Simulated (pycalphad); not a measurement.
All values are pycalphad results on the COST 507 light-alloy database (1999) (1 atm), not direct measurements. The database dates from 1999; later assessments differ in places, in temperatures and in the compounds included. Phase fractions are per mole of atoms. Kinetics are ignored, which matters at the lower temperatures.

Question: Give the equilibrium state of Al-0.6286Li-1.451Cu (wt.%) at 660 K.

Answer: fcc, fraction 0.993, with 0.59 Li, 1.0 Cu wt.%; ALCULI_T1, fraction 0.006, with 5.6 Li, 51.1 Cu wt.%; ALCULI_TB, fraction 0.001, with 1.5 Li, 54.8 Cu wt.%.

Question: Give the equilibrium state of Al-0.6286Li-1.451Cu (wt.%) at 420 K.

Answer: fcc, fraction 0.945, with 0.18 Li, <0.01 Cu wt.%; ALCULI_T2, fraction 0.055, with 9.0 Li, 28.4 Cu wt.%.

Database names, with the compositions (at.%) that they take in these runs: ALCULI_TB: Al 60 Cu 32 Li 8; ALCULI_T1: Al 50 Li 25 Cu 25; ALCULI_T2: Al 57 Li 32 Cu 11.
